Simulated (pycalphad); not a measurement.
CALPHAD calculation (pycalphad, COST 507 light-alloy database (1999)), 1 atm. The database dates from 1999; later assessments differ in places, in temperatures and in the compounds included. Phase fractions are per mole of atoms. Diffusion is slow at the low end, where real alloys seldom reach equilibrium.

Give the equilibrium state of Ta-45.7Ti (at.%) at 527 °C.

BCC_A2, fraction 0.785, with 31.6 Ti at.%; HCP_A3, fraction 0.215, with 97.2 Ti at.%.

Give the equilibrium state of Ta-45.7Ti (at.%) at 2177 °C.

BCC_A2, fraction 0.617, with 39.4 Ti at.%; LIQUID, fraction 0.383, with 55.9 Ti at.%.

BCC_A2 is bcc; HCP_A3 is hcp.
